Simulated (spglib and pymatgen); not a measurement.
The cell below is in an arbitrary setting: basis, origin, orientation and order of atoms are not standard.

```xyz
12
Lattice="-3.7393 -0.8573 0.3368 2.8653 3.7158 -2.7649 0.9138 -7.6551 -9.3405" Properties=species:S:1:pos:R:3 pbc="T T T"
Ba     2.5345    -1.1884    -7.0663
Ba     2.8933    -4.1933   -10.7328
Cu     1.2812    -4.5488    -7.5171
Cu     0.7050     0.2784    -1.6271
Cu     0.9437    -1.7209    -4.0666
Lu     2.2570     1.1367    -4.2293
O      0.4925    -0.1728    -5.1356
O      1.4182    -5.6959    -8.9168
O     -0.9402    -2.0307    -3.7532
O     -1.1505    -0.2691    -1.6037
O      1.1443    -3.4017    -6.1174
O      0.2822     1.5888    -2.9862
```

### Question
What is the symmetry of this crystal? Give space group, standard cell and sites.

### Answer
Tetragonal, point group 4/mmm, Pearson symbol tP12; the primitive cell holds 12 atoms. Sites, in one of the equivalent choices of origin:

Space group P4/mmm (No. 123); a = 3.8511 Å, b = 3.8511 Å, c = 12.1112 Å, α = 90.00°, β = 90.00°, γ = 90.00°

```json
[
 {"atom": "Ba", "site": "2h", "symmetry": "4mm", "x": "0.5000", "y": "0.5000", "z": "0.1963"},
 {"atom": "Lu", "site": "1d", "symmetry": "4/mmm", "x": "0.5000", "y": "0.5000", "z": "0.5000"},
 {"atom": "Cu", "site": "1a", "symmetry": "4/mmm", "x": "0.0000", "y": "0.0000", "z": "0.0000"},
 {"atom": "Cu", "site": "2g", "symmetry": "4mm", "x": "0.0000", "y": "0.0000", "z": "0.3694"},
 {"atom": "O", "site": "4i", "symmetry": "2mm.", "x": "0.0000", "y": "0.5000", "z": "0.3849"},
 {"atom": "O", "site": "2g", "symmetry": "4mm", "x": "0.0000", "y": "0.0000", "z": "0.1499"}
]
```

Structure: Materials Project mp-21868, relaxed with DFT. (spglib and pymatgen; tolerance 0.01 Å.)
